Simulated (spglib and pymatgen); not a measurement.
Space group Pbam (No. 55); a = 7.4577 Å, b = 23.1586 Å, c = 4.5465 Å, α = β = γ = 90.00°

```tsv
atom	site	symmetry	x	y	z
Yb	4h	..m	0.4585	0.4103	0.5000
Yb	4h	..m	0.2691	0.2443	0.5000
Yb	2d	..2/m	0.0000	0.5000	0.5000
In	4g	..m	0.3231	0.1201	0.0000
Sb	4g	..m	0.3027	0.4987	0.0000
Sb	4h	..m	0.0488	0.3630	0.5000
Sb	4g	..m	0.0046	0.1898	0.0000
```

Decompose the zone-centre vibrations into irreducible representations and say which are IR or Raman active.

Point group mmm, 26 atoms in the primitive cell, 78 modes. Γ = 12Ag + 12B1g + 6B2g + 6B3g + 7Au + 7B1u + 14B2u + 14B3u. Acoustic: B1u + B2u + B3u. IR active: 6B1u + 13B2u + 13B3u. Raman active: 12Ag + 12B1g + 6B2g + 6B3g. Silent: 7Au. (Labels as in phonopy's character tables, standard setting.)

The structure is the DFT-relaxed one (GGA, GGA+U or r2SCAN) of Materials Project entry mp-628593. Analysis: spglib and pymatgen, 0.01 Å.
